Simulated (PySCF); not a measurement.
Gas-phase reaction: AlCl + FO + AlO → AlOCl + AlOF

Energies from PySCF, thermal terms from the rigid-rotor harmonic-oscillator model, ideal gas at 1 bar. The comparison is the NASA 1993 polynomial table, which mixes measured and estimated data. After a fit of one offset per element over all species, the range-separated, M06-2X, PBE0/def2-QZVP and CCSD(T)/def2-TZVPP enthalpies, where run, lie to one side of the table for AlCl (-22 kJ/mol), AlOCl (+112 kJ/mol), AlOF (+153 kJ/mol): a fault of the table's entry, another state or a shared error of the levels is possible; this was not checked at source. † marks an energy on the PBE0/def2-TZVP geometry and frequencies. Open shells (unrestricted): FO (multiplicity 2), AlO (multiplicity 2); the rest are closed-shell singlets. Spin-orbit splitting is ignored; it lowers the true energy and changes the entropy of FO. B3LYP is the form with VWN-RPA correlation. For this reaction the table lies outside the span of B3LYP, M06-2X, PBE0, r2SCAN, ωB97M-V, ωB97X-V in their largest bases here; which side is off was not settled. The table's entry may be an old estimate for AlCl, FO, AlO, AlOCl, AlOF (not checked at source).

PBE0/def2-SVP† gives ΔH°(298 K) = -700.9 kJ.

Question: What does B3LYP/def2-TZVP† give, and where does the table lie?

Answer: B3LYP/def2-TZVP†: -736.0 kJ. Table: -1054.0 kJ.
